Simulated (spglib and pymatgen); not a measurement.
GdZrSb in I4/mmm

Space group I4/mmm (No. 139); a = b = 4.315 Å, c = 16.801 Å, α = β = γ = 90.00°

```tsv
atom	site	symmetry	x	y	z
Gd	4e	4mm	0.0000	0.0000	0.3241
Zr	4c	mmm.	0.0000	0.5000	0.0000
Sb	4e	4mm	0.0000	0.0000	0.1307
```

Problem. Describe the stacking of atomic layers parallel to (110) and the surface mesh of an ideal cut.

Solution. Surface mesh 6.102 Å × 8.937 Å, angle 110.0°, area 51.26 Å². The stacking repeats (up to a lateral shift) every 3.051 Å. Layers (atoms within 0.1 Å grouped), per mesh:

```json
[
 {"layer": "1", "height (Å)": "0.00", "atoms": "Zr2", "gap to next (Å)": "1.53"},
 {"layer": "2", "height (Å)": "1.53", "atoms": "Gd2 Sb2", "gap to next (Å)": "1.53"}
]
```

Structure: Materials Project mp-1071459, relaxed with DFT. Analysis: spglib and pymatgen, 0.01 Å.
